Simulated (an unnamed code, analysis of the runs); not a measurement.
# A homologous series of junctions, from (C≡C)1 chain with acetylide ends, between Co atomic chains, part 2 of 4

Aim: the decay constant of the conductance with molecular length.

unnamed code; DFT PBE, plane waves, PAW; relaxation of a junction, electrodes held but for their tips (the session's first sound run).

So far. Step 2 (Relaxing the junction, 18 atoms, molecule oligoyne 1 …): The largest force component on a free atom ends at 0.034 eV/Å, under the limit of 0.07. The apex atoms end 10.14 Å apart, and their nearest bridge atoms lie at 1.85 Å (Co–C) and 1.85 Å (Co–C).

**3. The open system, 18 atoms, molecule oligoyne 1, acetylide ends**

This step: DFT PBE, plane waves, PAW; transmission of a junction between electrodes (unnamed code).

The cell is now read as a scatterer between two semi-infinite leads, named by two sites one period apart. The scattering states in its self-consistent potential are matched to the leads' states at each energy. One point across is taken, as for a wire in vacuum.

input.yaml

```yaml
crystal:
  lattice:
    - [7.0, 0.0, 0.0]
    - [0.0, 7.0, 0.0]
    - [0.0, 0.0, 34.2288148308]
  atoms:
    - { symbol: Co, position: [0.5, 0.5, 0.0], spin: 2.0 }
    - { symbol: Co, position: [0.5, 0.5, 0.062812575], spin: 2.0 }
    - { symbol: Co, position: [0.5, 0.5, 0.12562515], spin: 2.0 }
    - { symbol: Co, position: [0.5, 0.5, 0.188437725], spin: 2.0 }
    - { symbol: Co, position: [0.5, 0.5, 0.2566225499], spin: 2.1 }
    - { symbol: Co, position: [0.5, 0.5, 0.3205170915], spin: 1.94 }
    - { symbol: C, position: [0.5, 0.5, 0.3746780399] }
    - { symbol: C, position: [0.5, 0.5, 0.4114148066] }
    - { symbol: C, position: [0.5, 0.5, 0.4503280128] }
    - { symbol: C, position: [0.5, 0.5, 0.4868594122] }
    - { symbol: C, position: [0.5, 0.5, 0.5257726184] }
    - { symbol: C, position: [0.5, 0.5, 0.5625093851] }
    - { symbol: Co, position: [0.5, 0.5, 0.6166703335], spin: 1.94 }
    - { symbol: Co, position: [0.5, 0.5, 0.6805648751], spin: 2.1 }
    - { symbol: Co, position: [0.5, 0.5, 0.7487497], spin: 2.0 }
    - { symbol: Co, position: [0.5, 0.5, 0.811562275], spin: 2.0 }
    - { symbol: Co, position: [0.5, 0.5, 0.87437485], spin: 2.0 }
    - { symbol: Co, position: [0.5, 0.5, 0.937187425], spin: 2.0 }
magnetization:
  spin_polarized: true
kpoints:
  mp_grid: { grid: [1, 1, 3] }
scf:
  occupations: { method: fermi_dirac, width: 0.05 }
hamiltonian:
  xc: pbe
output:
  transmission:
    leads: [[17, 0]]
    e_range: [-1.0, 1.0]
    de: 0.05
    kmesh: [1, 1]
    reduced_basis: true
  dos: { projected: true, e_range: [-5, 4] }
  write_potential: true
  write_density: true
  volumetric_format: npy
basis:
  ecutwfc: "340 eV"
```

Launch:

```sh
$ dft run input.yaml --threads 8 --pin off --max-ram 16384MiB --backend cpu --events-out ev --progress --plain --runs-dir out
```

Numbers of over 12 decimals in the logs are rounded to 6 here.

Log:

```text
[...]
Crystal: 18 atoms, lattice volume = 1677.212 Å³
Basis set: ecut = 340 eV, 23995 PW (Γ)
Bands: 152, of which v1, the nominal top of the filled ones, is band 114 counted from 1 (113 counted from 0)
Symmetry: 16 space group operations
[...]
k-points: 2 of 3
[...]
Starting moments: Σ|m| = 24.08 μB on 12 of 18 sites
[...]
SCF iter   1: F=—  HF=-62973.369661 eV  |F-HF|=—  |Δ(HF+E_count)|=         —  Δρ=3.41e-2 (↑3.41e-2 ↓2.40e-2)  dr2=7.46e1  dr2_m=7.52e0  M=28.281 μB ∫|m|=29.877 μB  β_m=0.30  ethr=3.10e-3  ⟨swp⟩=7.8  Hψ=2685  notcnv=0  defer=1
[...]
SCF iter  21: F=-62974.829422 eV  HF=-62974.829423 eV  |F-HF|=3.73e-8  |Δ(HF+E_count)|=   1.91e-9  Δρ=1.58e-6 (↑2.68e-7 ↓1.58e-6)  dr2=4.19e-8  dr2_m=8.60e-9  M=27.897 μB ∫|m|=28.329 μB  ethr=1.43e-11  ⟨swp⟩=11.2  Hψ=2766  notcnv=0
SCF 1 converged in 21 iterations: F = -62974.829422 eV  dr2 = 4.19e-8
[...]
transmission: 78 of 468 steps passed
transmission: 117 of 468 steps passed
[...]
transmission: 468 of 468 steps passed
Symmetry: 8 space group operations
[...]
SCF iter  12: F=-62974.891344 eV  HF=-62974.891344 eV  |F-HF|=1.20e-8  |Δ(HF+E_count)|=  4.37e-11  Δρ=6.94e-7 (↑4.82e-7 ↓6.94e-7)  dr2=1.35e-8  dr2_m=1.75e-9  M=27.889 μB ∫|m|=28.333 μB  ethr=5.91e-12  ⟨swp⟩=1.0  Hψ=1798  notcnv=0
SCF 2 converged in 12 iterations: F = -62974.891344 eV  dr2 = 1.35e-8
[...]
SCF iter   2: F=-62974.891344 eV  HF=-62974.891344 eV  |F-HF|=1.11e-9  |Δ(HF+E_count)|=  8.66e-10  Δρ=2.70e-7 (↑2.70e-7 ↓2.41e-7)  dr2=1.81e-9  dr2_m=6.05e-10  M=27.890 μB ∫|m|=28.333 μB  ethr=5.93e-12  ⟨swp⟩=9.2  Hψ=2117  notcnv=0
SCF 3 converged in 2 iterations: F = -62974.891344 eV  dr2 = 1.81e-9
transmission: 78 of 468 steps passed
transmission: 117 of 468 steps passed
[...]
transmission: 468 of 468 steps passed
Symmetry: 4 space group operations
k-points: 2 of 3 (time reversal used)
[...]
SCF iter   4: F=—  HF=-62974.890019 eV  |F-HF|=—  |Δ(HF+E_count)|=   6.61e-4  Δρ=2.40e-4 (↑2.77e-5 ↓2.40e-4)  dr2=2.01e-3  dr2_m=2.11e-4  M=27.890 μB ∫|m|=28.333 μB  ethr=4.39e-7  ⟨swp⟩=1.0  Hψ=1498  notcnv=0
an SCF along what the orbitals of the run's state read of its open shells (or to have them read: on a GPU, or by another smearing), with 12 of the crystal's symmetry operations given up, reached no lower state that the run goes on to. This is no proof of a minimum
[...]
SCF iter   4: F=—  HF=-62974.890861 eV  |F-HF|=—  |Δ(HF+E_count)|=   5.02e-4  Δρ=5.20e-4 (↑4.57e-5 ↓5.20e-4)  dr2=2.48e-2  dr2_m=9.88e-4  M=27.890 μB ∫|m|=28.318 μB  ethr=4.39e-7  ⟨swp⟩=1.0  Hψ=1777  notcnv=0
[...]
WARN: The output density's exchange-correlation potential varies sharply where the density is thin. Do not read a vacuum level from v_tot or v_xc, or from such a field of the output density. On a cell that repeats whose density bears no net charge and no dipole along the vacuum's axis use v_es (v_loc + v_h of the components); under efield.dipole_correction with no amplitude use v_es + v_field, which holds any externa [...]
SCF converged after 2 iterations
Stability not told: the SCF's own minimisation came to no verdict on its close; the lowest value that the minimisation read is 3.9e-2 (residual 3.6e-2): no lower mode is shown, and none is ruled out
Magnetization: 27.8895 μB (127.9448 up, 100.0552 down)
Absolute magnetization: 28.3330 μB (∫|ρ↑−ρ↓|, with the PAW one-centre terms)
[...]
Per-site moments (μB) at R_I (Å): [(2.044595, 0.886875), (2.034856, 0.886875), (2.064093, 0.886875), (2.052354, 0.886875), (2.114772, 0.902152), (1.956724, 0.764719), (0.018626, 0.518701), (0.029154, 0.518701), (0.020184, 0.515801), (0.020184, 0.515801), (0.029154, 0.518701), (0.018626, 0.518701), (1.956724, 0.764719), (2.114772, 0.902152), (2.052354, 0.886875), (2.064093, 0.886875), (2.034856, 0.886875), (2.044595, 0.886875)]
Free energy (F): -62974.891344 eV
[...]
Internal energy: -62974.769327 eV  (E = F + TS)
E sigma→0 (E₀):  -62974.830336 eV
Entropy (-TS):   -0.122017 eV (-6.779 meV/atom)
Fermi energy:    -2.679740 eV
[...]
--- Band table (eV) ---
  k-point 0 ↑: bands = [... 110 lower, -4.2873, -4.2770, -4.2308, -4.2045, -4.0941, -4.0941, -3.9677, -3.8862, ... 34 higher]
  k-point 1 ↑: bands = [... 110 lower, -4.2874, -4.2771, -4.2301, -4.2048, -4.1576, -4.1576, -3.9667, -3.8871, ... 34 higher]
  k-point 0 ↓: bands = [... 110 lower, -2.0728, -2.0704, -2.0383, -2.0318, -1.9996, -1.9921, -1.9827, -1.9766, ... 34 higher]
  k-point 1 ↓: bands = [... 110 lower, -2.0381, -2.0319, -1.9994, -1.9920, -1.9879, -1.9879, -1.9826, -1.9768, ... 34 higher]
--- Transmission ---
  basis      : 349 plane waves across, 39 finite elements along
  points     : 1, standing for a mesh of 1 x 1
  energies   : 41 from -1.000000 to 1.000000 eV about the Fermi level, 0.050000 eV apart; the leads are filled to 0.000000 eV, and channels, transmission and decay are at 0.000000 eV
  crystal 0  : Co1, at the sites [17, 0], period 2.1500 Å, over 17.20 Å; its Hamiltonian steps by up to 42.6 meV: too much for a lead, lay more layers or, if its atoms are ordered, name the step of that order
    offset         : up to 0.0000 Å between an atom of the period and one for which it stands
    channels       : 1.000000e0 up, 4.000000e0 down
    conductance    : none, the energies end too early or step too widely for 300 K: set another output.transmission.e_range or a lower de, or, where they end at an eighth of basis.ecutwfc, a higher one
  junction   : crystal 0 to crystal 0, -0.38 to 31.70 Å
    transmission   : 1.163443e-5 up, 1.132409e0 down
    error estimate : 1.852886e-9 up, 1.189154e-4 down from the reduction of the transverse basis, at the most 1.042902e-3 at -0.550000 eV
[...]
```

The job ended after 4.9 min (8 threads of Arm Neoverse V2, shared host; peak memory 4.1 GiB; 36 min of CPU time).

Numbers from this step:

```yaml
energy_at_zero_smearing: -62974.8303 eV
total_moment: 27.89 μB
absolute_moment: 28.33 μB
transmission_at_the_energy_nearest_the_fermi_level_spin_up: 1.16e-5
transmission_at_the_energy_nearest_the_fermi_level_spin_down: 1.132
channels_at_the_energy_nearest_the_fermi_level_spin_up: 1
channels_at_the_energy_nearest_the_fermi_level_spin_down: 4
step_of_the_lead_s_hamiltonian: 42.6 meV
```

Table of transmission by energy, zero at the Fermi level:

```tsv
energy (eV)	spin up	spin down
-1.000	0.0273	1.37
-0.950	0.0205	1.16
-0.850	0.00741	1.08
-0.800	3.3e-5	1.18
-0.700	2.7e-5	1.65
-0.650	2.5e-5	1.90
-0.600	2.3e-5	2.00
-0.500	2.0e-5	1.67
-0.450	1.9e-5	1.45
-0.400	1.8e-5	1.28
-0.300	1.6e-5	1.09
-0.250	1.5e-5	1.05
-0.150	1.3e-5	1.04
-0.100	1.3e-5	1.06
-0.050	1.2e-5	1.09
0.000	1.2e-5	1.13
0.050	1.1e-5	1.19
0.100	1.1e-5	1.26
0.150	1.0e-5	1.35
0.250	9.6e-6	1.55
0.300	9.3e-6	1.65
0.400	8.9e-6	1.80
0.450	8.7e-6	1.84
0.500	8.5e-6	1.85
0.600	8.2e-6	1.76
0.650	8.1e-6	1.62
0.700	7.9e-6	1.42
0.800	7.8e-6	0.913
0.850	7.7e-6	0.692
0.950	7.5e-6	0.388
1.000	7.5e-6	0.293
```

Table of open channels of the lead by energy, zero at the Fermi level:

```tsv
energy (eV)	spin up	spin down
-1.000	4	4
-0.900	4	4
-0.800	1	5
-0.700	1	5
-0.600	1	5
-0.500	1	5
-0.450	1	5
-0.350	1	5
-0.250	1	5
-0.150	1	5
-0.050	1	4
0.000	1	4
0.050	1	4
0.150	1	5
0.250	1	5
0.350	1	5
0.450	1	5
0.500	1	5
0.600	1	5
0.700	1	5
0.800	1	5
0.900	1	5
1.000	1	4
```

Projected DOS an atom over height of the atomic layer and energy from the Fermi level.  broadened by a Gaussian of 0.15 eV, since few k-points sample the long cell.

Ten even steps from '_' (0.01 states/eV) to '@' (4.44 states/eV), each cell a mean:
```
::::....____________________....::::
::------::..____________..::------::
****++####**____________**####++****
====++====**____________**====++====
......::..::____________::..::......
::--..--::::____________::::--..--::
++**++**##++::__....__::++##**++**++
######**##**..________..**##**######
******====--____________--====******
++==****++==..________..==++****==++
@@@@@@@@@@%%..________..%%@@@@@@@@@@
++++++++**##____________##**++++++++
::--::----::____________::----::--::
==++==++++..::::____::::..++++==++==
**++****%%**::::____::::**%%****++**
::::--::--++____________++--::--::::
--====::::::____________::::::====--
::......____________________......::
______________::----::______________
______________::====::______________
____________________________________
..________::--________--::________..
```
Columns: height of the atomic layer (Å) from 0 to 32.1 (not evenly spaced); rows upwards: energy from the Fermi level (eV) from -4.97 to 1.47.

Site moment by atom:

```tsv
atom	site moment (μB)
Co1	2.04
Co2	2.03
Co3	2.06
Co4	2.05
Co5	2.11
Co6	1.96
C7	0.02
C8	0.03
C9	0.02
C10	0.02
C11	0.03
C12	0.02
Co13	1.96
Co14	2.11
Co15	2.05
Co16	2.06
Co17	2.03
Co18	2.04
```

The transmission at the computed energy nearest the Fermi level is 1.2e-5 and 1.13 for spin up and down, with 1 spin-up and 4 spin-down channels open in the lead. The value hangs on where a semilocal functional puts the molecule's levels, which is known only roughly. The lead's Hamiltonian steps by 42.6 meV, which the program calls too much for a lead.

**4. Conductance and thermopower from T(E), 18 atoms**

This step: Landauer integrals over the computed T(E), interpolated linearly between its energies (analysis of the runs above).

Conductance and thermopower are moments of T(E) over the thermal window; sliding the window along E stands for a gate that leaves T(E) rigid.

This step gave:

```
conductance at 300 K, interpolated from T(E) : 0.5696 G₀
thermopower at 300 K                         : -6.611 μV/K
Lorenz number over L0                        : 1.014
spin polarisation of the transmission        : -100.00 %
```

T(E) held rigid; rough near sharp steps of T(E). Conductance at 300 K against shift of the leads' level:

shift of the leads' level (eV), conductance at 300 K (G₀) and a bar from the least value:
```
   -0.650      0.915 ###########################
   -0.600      0.954 ##############################
   -0.550      0.918 ############################
   -0.450      0.736 ###############
   -0.400      0.653 #########
   -0.350      0.592 #####
   -0.300      0.553 ##
   -0.200      0.521 
   -0.150      0.522 
   -0.100      0.531 #
   -0.050      0.547 ##
    0.050      0.599 #####
    0.100      0.634 ########
    0.150      0.676 ###########
    0.200      0.723 ##############
    0.300      0.821 #####################
    0.350      0.863 ########################
    0.400      0.895 ##########################
    0.450      0.914 ###########################
    0.550      0.902 ##########################
    0.600      0.862 ########################
    0.650      0.794 ###################
```

T(E) held rigid; rough near sharp steps of T(E). Table of thermopower at 300 K by shift of the leads' level:

```tsv
shift of the leads' level (eV)	thermopower at 300 K (μV/K)
-0.650	-11.0
-0.600	-0.228
-0.550	9.73
-0.500	16.1
-0.450	17.9
-0.400	16.0
-0.350	12.3
-0.300	8.17
-0.250	4.36
-0.200	1.18
-0.150	-1.37
-0.100	-3.42
-0.050	-5.13
0.000	-6.61
0.050	-7.90
0.100	-8.96
0.150	-9.64
0.200	-9.78
0.250	-9.26
0.300	-8.06
0.350	-6.30
0.400	-4.17
0.450	-1.78
0.500	0.979
0.550	4.48
0.600	9.16
0.650	15.2
```

The two levels move by half the bias each and T(E) is held rigid. The current from the zero-bias T(E) by bias:

```tsv
bias (V)	current from the zero-bias T(E) (μA)
0.000	0
0.100	4.42
0.200	8.89
0.300	13.5
0.400	18.2
0.500	23.1
0.600	28.3
0.700	33.8
0.800	39.6
0.900	45.8
1.000	52.4
1.100	59.3
1.200	66.4
1.300	73.3
1.400	79.5
```

By hand, Mott's formula: S = −(π²k²T/3e) d ln T/dE, and π²k²T/3e = 7.33 μV/K × eV at 300 K. The computed T is 1.09 at -0.050 eV and 1.19 at +0.050 eV (both spins added), so d ln T/dE ≈ 0.901 per eV and S ≈ -6.60 μV/K, against -6.61 from the integrals.

The thermopower is -6.61 μV/K. The Lorenz ratio is 1.01, where the Wiedemann-Franz law gives 1. These values rest on a semilocal level alignment and on the mesh across the current. Moving the level by up to 0.1 eV either way gives -9.0 to -3.4 μV/K.

**5. Relaxing the junction, 20 atoms, molecule oligoyne 2, acetylide ends, units 2**

This step: DFT PBE, plane waves, PAW; relaxation of a junction, electrodes held but for their tips (unnamed code).

System of this step: (C≡C)2 chain with acetylide ends, between Co atomic chains. The cell holds 20 atoms: 12 Co and 8 C. Cell: a = 7.000 Å, b = 7.000 Å, c = 36.969 Å, α = 90.0°, β = 90.0°, γ = 90.0°. Electrodes: Co atomic chain; the apex atoms were set 13.319 Å apart; the free molecule is C#CC#CC#CC#C. Regions: lower lead, 6 atoms (6 Co); bridge, 8 atoms (8 C); upper lead, 6 atoms (6 Co). Vacuum lies along a and b. The structure is stacked along c, and the current runs across the ab planes.

The bridge and the electrodes' tips relax, while 8 atoms stay at the lead's spacing, so that the ends still repeat as a lead. The cutoff is set under the files' recommended one to save time.

input.yaml

```yaml
crystal:
  lattice:
    - [7.0, 0.0, 0.0]
    - [0.0, 7.0, 0.0]
    - [0.0, 0.0, 36.9686117508]
  atoms:
    - { symbol: Co, position: [0.499999748, 0.500000002, 0.0], spin: 2.0 }
    - { symbol: Co, position: [0.499999748, 0.500000002, 0.058157445], spin: 2.0 }
    - { symbol: Co, position: [0.499999748, 0.500000002, 0.11631489], spin: 2.0 }
    - { symbol: Co, position: [0.499999748, 0.500000002, 0.174472335], spin: 2.0 }
    - { symbol: Co, position: [0.499999748, 0.500000002, 0.232629779], spin: 2.0 }
    - { symbol: Co, position: [0.499999748, 0.500000002, 0.290787224], spin: 2.0 }
    - { symbol: C, position: [0.499999975, 0.500000004, 0.343515739] }
    - { symbol: C, position: [0.500000103, 0.500000003, 0.375976467] }
    - { symbol: C, position: [0.500000219, 0.5, 0.417633578] }
    - { symbol: C, position: [0.500000252, 0.5, 0.45009458] }
    - { symbol: C, position: [0.500000217, 0.499999997, 0.491747975] }
    - { symbol: C, position: [0.500000151, 0.499999997, 0.524208977] }
    - { symbol: C, position: [0.500000023, 0.499999996, 0.565866089] }
    - { symbol: C, position: [0.499999923, 0.499999996, 0.598326816] }
    - { symbol: Co, position: [0.499999748, 0.500000002, 0.651055331], spin: 2.0 }
    - { symbol: Co, position: [0.499999748, 0.500000002, 0.709212776], spin: 2.0 }
    - { symbol: Co, position: [0.499999748, 0.500000002, 0.767370221], spin: 2.0 }
    - { symbol: Co, position: [0.499999748, 0.500000002, 0.825527665], spin: 2.0 }
    - { symbol: Co, position: [0.499999748, 0.500000002, 0.88368511], spin: 2.0 }
    - { symbol: Co, position: [0.499999748, 0.500000002, 0.941842555], spin: 2.0 }
magnetization:
  spin_polarized: true
kpoints:
  mp_grid: { grid: [1, 1, 1] }
scf:
  occupations: { method: fermi_dirac, width: 0.1 }
hamiltonian:
  xc: pbe
relax:
  constraints: [{ sites: [0, 1, 2, 3, 16, 17, 18, 19] }]
  f_tol: 0.07
  max_steps: 30
basis:
  ecutwfc: "340 eV"
```

Log:

```text
[...]
Crystal: 20 atoms, lattice volume = 1811.462 Å³
Basis set: ecut = 340 eV, 25891 PW (Γ), exchange–correlation on 90×90×450 points (8 copies of the dense FFT grid, shifted against one another)
Bands: 156, of which v1, the nominal top of the filled ones, is band 118 counted from 1 (117 counted from 0)
Symmetry: 16 space group operations
[...]
- { symbol: C, position: [0.5, 0.5, 0.522754] }
    - { symbol: C, position: [0.5, 0.5, 0.558786] }
    - { symbol: C, position: [0.5, 0.5, 0.592852] }
    - { symbol: Co, position: [0.5, 0.5, 0.643335] }
    - { symbol: Co, position: [0.5, 0.5, 0.702385] }
    - { symbol: Co, position: [0.5, 0.5, 0.767370] }
    - { symbol: Co, position: [0.5, 0.5, 0.8255276651] }
    - { symbol: Co, position: [0.5, 0.5, 0.883685] }
    - { symbol: Co, position: [0.5, 0.5, 0.941843] }
[key lines of the parts left out:]
SCF converged after 8 iterations
Magnetization: 27.7034 μB (131.8517 up, 104.1483 down)
Free energy (F): -63474.828368 eV
Fermi energy:    -2.719678 eV
```

It took 30 s on 8 threads; peak memory 1.6 GiB; 3.6 min of CPU time.

The steps of the relaxation:

```tsv
step	energy less that of the first step (eV)	largest force component (eV/Å)
1	0.0000	8.7712
2	-1.8495	4.1124
3	-2.2875	2.5371
4	-2.4880	0.3718
5	-2.5048	0.1182
6	-2.5093	0.1026
7	-2.5100	0.0202
```

The run keeps the 16 symmetry operations that it works with, so distortions that break them were not tested.

The atoms that moved most (Å):

```tsv
atom	dx	dy	dz	length
Co6	0.000	0.000	0.285	0.285
Co15	0.000	0.000	-0.285	0.285
C13	0.000	0.000	-0.262	0.262
C8	0.000	0.000	0.262	0.262
Co5	0.000	0.000	0.252	0.252
Co16	0.000	0.000	-0.252	0.252
C7	0.000	0.000	0.202	0.202
C14	0.000	0.000	-0.202	0.202
```

The largest force component on a free atom ends at 0.020 eV/Å, under the limit of 0.07. The apex atoms end 12.75 Å apart, and their nearest bridge atoms lie at 1.87 Å (Co–C) and 1.87 Å (Co–C).

[end of part 2 of 4]

[Logs are printed without paths, hosts, clocks, repeated set-up lines and the standing remarks that a program may print on its own settings, such as how far it seeks lower states.]

[Hosts, paths, dates, database ids (printed as entryN), source tags and the programs' standing remarks are cut or masked in the printed files.]
